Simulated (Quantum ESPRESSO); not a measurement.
Input and output of a self-consistent single point for a (100) slab of Ge (cut from a parent of space group no. 227; 8 atoms in the cell) (Quantum ESPRESSO).

Computed with PBE, PSlibrary PAW (PBE) pseudopotentials (plane waves; Quantum ESPRESSO).

```yaml
crystal:
  lattice:
    - [3.96738, 0.00000, 0.00000]
    - [-3.96738, 3.96738, 0.00000]
    - [0.00000, 0.00000, 21.93100]
  atoms:
    - { symbol: Ge, position: [0.00000, 0.50000, 0.33827] }
    - { symbol: Ge, position: [0.50000, 0.50000, 0.27359] }
    - { symbol: Ge, position: [0.00000, 0.00000, 0.46766] }
    - { symbol: Ge, position: [0.50000, 0.00000, 0.40297] }
    - { symbol: Ge, position: [0.00000, 0.50000, 0.59704] }
    - { symbol: Ge, position: [0.50000, 0.50000, 0.53235] }
    - { symbol: Ge, position: [0.00000, 0.00000, 0.72642] }
    - { symbol: Ge, position: [0.50000, 0.00000, 0.66173] }
```

Reference input (self-consistent single point, DFT, PBE, plane waves, PSlibrary PAW (PBE) pseudopotentials): ecutwfc = 30 Ry; ecutrho = 180 Ry; occupations = smearing; smearing = cold; degauss = 0.0099958 Ry; mixing_mode = local-TF; potentials = {Ge: Ge.pbe-n-kjpaw_psl.1.0.0.UPF}; K_POINTS = automatic 8 8 1 0 0 0; conv_thr = 1e-10 Ry; mixing_beta = 0.3. This run's input differs from it in these lines:

```diff
@@ -34,3 +34,3 @@
 K_POINTS {automatic}
-8 8 1  0 0 0
+13 13 1  0 0 0
 CELL_PARAMETERS {bohr}
```

The program printed (abridged):

```
     Self-consistent Calculation

     iteration #  1     ecut=    30.00 Ry     beta= 0.30

     Threshold (ethr) on eigenvalues was too large:
     Diagonalizing with lowered threshold

     negative rho (up, down):  7.364E-07 0.000E+00

     total energy              =   -1312.74632610 Ry
     estimated scf accuracy    <       0.20150708 Ry

     iteration #  2     ecut=    30.00 Ry     beta= 0.30

     total energy              =   -1312.71558586 Ry
     estimated scf accuracy    <       0.12993740 Ry

     iteration #  3     ecut=    30.00 Ry     beta= 0.30

     total energy              =   -1312.72693883 Ry
     estimated scf accuracy    <       0.00696518 Ry

   [... 21 blocks of this kind left out ...]

     iteration # 25     ecut=    30.00 Ry     beta= 0.30

     negative rho (up, down):  1.258E-04 0.000E+00

     total energy              =   -1312.72727382 Ry
     estimated scf accuracy    <          1.1E-10 Ry

     iteration # 26     ecut=    30.00 Ry     beta= 0.30

     negative rho (up, down):  1.264E-04 0.000E+00
     End of self-consistent calculation

     the Fermi energy is     0.3754 ev

!    total energy              =   -1312.72727382 Ry
     estimated scf accuracy    <          7.9E-11 Ry
     smearing contrib. (-TS)   =       0.00067488 Ry
     internal energy E=F+TS    =   -1312.72794870 Ry

     convergence has been achieved in  26 iterations

     negative rho (up, down):  1.264E-04 0.000E+00

     Forces acting on atoms (cartesian axes, Ry/au):

     atom    1 type  1   force =     0.00000000    0.00000000    0.00430464
     atom    2 type  1   force =     0.00000000    0.00000000   -0.02464395
     atom    3 type  1   force =     0.00000000    0.00000000    0.00083421
     atom    4 type  1   force =     0.00000000    0.00000000   -0.00014474
     atom    5 type  1   force =     0.00000000    0.00000000    0.00014474
   [... lines left out ...]
     Total force =     0.035400     Total SCF correction =     0.000014
   [... lines left out ...]

     negative rho (up, down):  1.264E-04 0.000E+00
          total   stress  (Ry/bohr**3)                   (kbar)     P=       20.66
   0.00018036   0.00000000   0.00000000           26.53        0.00        0.00
   0.00000000   0.00006930   0.00000000            0.00       10.19        0.00
   0.00000000   0.00000000   0.00017164            0.00        0.00       25.25

   JOB DONE.
```

The run converged in 26 iterations. Against the reference run the free energy drops by 2.0 meV/atom and the largest force goes from 0.588 to 0.634 eV/Å. The full log also holds: “c_bands:  1 eigenvalues not converged”.

The starting cell comes from a database of computed structures (which also holds hypothetical and non-ambient phases and stackings), without a prior relaxation at this level. The slab is cut from that crystal, and its faces are unrelaxed. Its lattice was rescaled in the plane by a random factor within 2.5 % of one. Spin polarisation is off, though cut faces can carry moments; the slab shows no gap.

Cost on one core of a shared machine: roughly 4 min.
